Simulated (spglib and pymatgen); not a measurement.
```yaml
crystal:
  lattice:
    - [3.39736, -5.26401, 0.00000]
    - [3.39736, 5.26401, 0.00000]
    - [-0.13965, 0.00000, 7.55519]
  atoms:
    - { symbol: Sm, position: [0.09606, 0.44264, 0.82449] }
    - { symbol: Sm, position: [0.90394, 0.55736, 0.17551] }
    - { symbol: Sm, position: [0.55736, 0.90394, 0.67551] }
    - { symbol: Sm, position: [0.44264, 0.09606, 0.32449] }
    - { symbol: Re, position: [0.98979, 0.80581, 0.58790] }
    - { symbol: Re, position: [0.01021, 0.19419, 0.41210] }
    - { symbol: Re, position: [0.19419, 0.01021, 0.91210] }
    - { symbol: Re, position: [0.80581, 0.98979, 0.08790] }
    - { symbol: Re, position: [0.58527, 0.41473, 0.75000] }
    - { symbol: Re, position: [0.41473, 0.58527, 0.25000] }
    - { symbol: B, position: [0.24470, 0.15098, 0.63136] }
    - { symbol: B, position: [0.75530, 0.84902, 0.36864] }
    - { symbol: B, position: [0.84902, 0.75530, 0.86864] }
    - { symbol: B, position: [0.15098, 0.24470, 0.13136] }
    - { symbol: B, position: [0.58622, 0.15910, 0.97954] }
    - { symbol: B, position: [0.41378, 0.84090, 0.02046] }
    - { symbol: B, position: [0.84090, 0.41378, 0.52046] }
    - { symbol: B, position: [0.15910, 0.58622, 0.47954] }
    - { symbol: B, position: [0.44138, 0.34956, 0.03414] }
    - { symbol: B, position: [0.55862, 0.65044, 0.96586] }
    - { symbol: B, position: [0.65044, 0.55862, 0.46586] }
    - { symbol: B, position: [0.34956, 0.44138, 0.53414] }
```

Give the reciprocal lattice vectors (with 2π) and the volume of the Brillouin zone.

rows in 1/Å:
```
 0.9247  -0.5968   0.0171
 0.9247   0.5968   0.0171
 0.0000   0.0000   0.8316
```

Zone volume 0.9179 Å⁻³.

How many irreducible k-points remain of a Γ-centred 4×4×4 mesh, with time reversal?

24 of 64.

Structure: Materials Project mp-979418, relaxed with DFT. By spglib and pymatgen, symprec 0.01 Å.
